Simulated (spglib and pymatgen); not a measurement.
## HfTiN$_{2}$: a form to analyse

Space group P4/mmm (No. 123); a = b = 3.125 Å, c = 4.415 Å, α = β = γ = 90.00°

```
atom  site  symmetry       x       y       z
----  ----  --------  ------  ------  ------
Hf      1a     4/mmm  0.0000  0.0000  0.0000
Ti      1d     4/mmm  0.5000  0.5000  0.5000
N       1b     4/mmm  0.0000  0.0000  0.5000
N       1c     4/mmm  0.5000  0.5000  0.0000
```

**Question.** Which reflections appear in the electron diffraction pattern down [112]?

**Answer.** one of each Friedel pair, out to 0.90 1/Å (kinematic intensities, thin crystal, no double diffraction; above 0.5 % of the strongest):

```
hkl     g (1/Å)  d (Å)  I (%)
------  -------  -----  -----
1 -1 0    0.452  2.210    100
1 1 -1    0.506  1.976    5.2
2 0 -1    0.679  1.473    3.5
0 2 -1    0.679  1.473    3.5
2 -2 0    0.905  1.105     23
```

Structure: Materials Project mp-1224257, relaxed with DFT. (spglib and pymatgen; tolerance 0.01 Å.)
